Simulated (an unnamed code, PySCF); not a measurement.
Sn(OH)3(SiH3) (H6O3SiSn), SMILES [OH][Sn]([OH])([OH])[SiH3]. Atoms are numbered in the order given.

```xyz
11

O     -1.0326     1.4960     1.0384
Sn    -0.0001     0.0000     0.2417
O      1.8118     0.1462     1.0383
O     -0.7793    -1.6424     1.0383
Si     0.0000     0.0000    -2.3167
H     -1.6831     1.1492     1.6622
H      1.8368     0.8830     1.6620
H     -0.1537    -2.0320     1.6623
H     -1.3851    -0.2866    -2.7864
H      0.4444     1.3429    -2.7861
H      0.9409    -1.0563    -2.7864
```

The structure is a stationary point at PBE0-D3(BJ)/def2-SVP. The structure was generated by enumeration; whether it is a known compound was not checked. The def2 effective core potentials stand for the cores of Sn; spin–orbit coupling is left out. The values are those of a single conformer.

Two levels are set side by side: PBE-D3(BJ)/def2-SVP (unnamed code) and PBE0-D3(BJ)/def2-SVP (unnamed code). Each level has its own optimised geometry; the coordinates shown are those of the second. Frequencies come from the Hessian of PySCF at each geometry. Differences are taken from unrounded values.

```json
[
 {"quantity": "mean bond length (Å)", "PBE0-D3(BJ)": "1.588"},
 {"quantity": "bond O1–Sn2 (Å)", "PBE0-D3(BJ)": "1.985"},
 {"quantity": "bond Sn2–O3 (Å)", "PBE0-D3(BJ)": "1.985"},
 {"quantity": "bond Sn2–O4 (Å)", "PBE0-D3(BJ)": "1.985"},
 {"quantity": "bond Sn2–Si5 (Å)", "PBE0-D3(BJ)": "2.558"},
 {"quantity": "bond O1–H6 (Å)", "PBE0-D3(BJ)": "0.966"},
 {"quantity": "bond O3–H7 (Å)", "PBE0-D3(BJ)": "0.966"},
 {"quantity": "bond O4–H8 (Å)", "PBE0-D3(BJ)": "0.966"},
 {"quantity": "bond Si5–H9 (Å)", "PBE0-D3(BJ)": "1.490"},
 {"quantity": "bond Si5–H10 (Å)", "PBE0-D3(BJ)": "1.490"},
 {"quantity": "bond Si5–H11 (Å)", "PBE0-D3(BJ)": "1.490"},
 {"quantity": "highest harmonic wavenumber (cm⁻¹)", "PBE0-D3(BJ)": "3877"},
 {"quantity": "mean harmonic wavenumber (cm⁻¹)", "PBE0-D3(BJ)": "1042"},
 {"quantity": "zero-point energy (kcal/mol)", "PBE0-D3(BJ)": "40.22"}
]
```

Task: What does PBE-D3(BJ) give, and how far is it from PBE0-D3(BJ)? (Estimate from the structure and the level; the computed values follow.)

Result: 
```
quantity                            PBE-D3(BJ)  PBE-D3(BJ) minus PBE0-D3(BJ)
----------------------------------  ----------  ----------------------------
mean bond length (Å)                     1.606                         0.018
bond O1–Sn2 (Å)                          2.015                         0.030
bond Sn2–O3 (Å)                          2.015                         0.030
bond Sn2–O4 (Å)                          2.015                         0.030
bond Sn2–Si5 (Å)                         2.581                         0.022
bond O1–H6 (Å)                           0.979                         0.013
bond O3–H7 (Å)                           0.979                         0.013
bond O4–H8 (Å)                           0.979                         0.013
bond Si5–H9 (Å)                          1.501                         0.011
bond Si5–H10 (Å)                         1.501                         0.011
bond Si5–H11 (Å)                         1.501                         0.011
highest harmonic wavenumber (cm⁻¹)        3689                          -188
mean harmonic wavenumber (cm⁻¹)           1001                           -41
zero-point energy (kcal/mol)             38.63                         -1.60
```

GGA bonds tend to be longer and softer than those of functionals with exact exchange. Differences between two approximate levels are no errors against the true value.
